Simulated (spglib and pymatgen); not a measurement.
# PrCo(CN)₆ in P6₃/mmc

Space group P6₃/mmc (No. 194); a = 7.668 Å, b = 7.668 Å, c = 13.230 Å, α = 90.00°, β = 90.00°, γ = 120.00°

| atom | site | symmetry | x | y | z |
|---|---|---|---|---|---|
| Pr | 2c | -6m2 | 0.3333 | 0.6667 | 0.2500 |
| Co | 2a | -3m. | 0.0000 | 0.0000 | 0.0000 |
| C | 12k | .m. | 0.1146 | 0.2292 | 0.0814 |
| N | 12k | .m. | 0.1861 | 0.3723 | 0.1330 |

What layers does a cut along (001) meet, and what is the surface unit cell?

Surface mesh 7.668 Å × 7.668 Å, angle 120.0°, area 50.93 Å². The stacking repeats (up to a lateral shift) every 13.230 Å. Layers (atoms within 0.1 Å grouped), per mesh:

| layer | height (Å) | atoms | gap to next (Å) |
|---|---|---|---|
| 1 | 0.00 | N3 | 0.68 |
| 2 | 0.68 | C3 | 1.08 |
| 3 | 1.76 | Co | 1.08 |
| 4 | 2.84 | C3 | 0.68 |
| 5 | 3.52 | N3 | 1.55 |
| 6 | 5.07 | Pr | 1.55 |
| 7 | 6.62 | N3 | 0.68 |
| 8 | 7.30 | C3 | 1.08 |
| 9 | 8.37 | Co | 1.08 |
| 10 | 9.45 | C3 | 0.68 |
| 11 | 10.13 | N3 | 1.55 |
| 12 | 11.68 | Pr | 1.55 |

Coordinates from mp-1194133 of the Materials Project (computed, not measured). By spglib and pymatgen, symprec 0.01 Å.
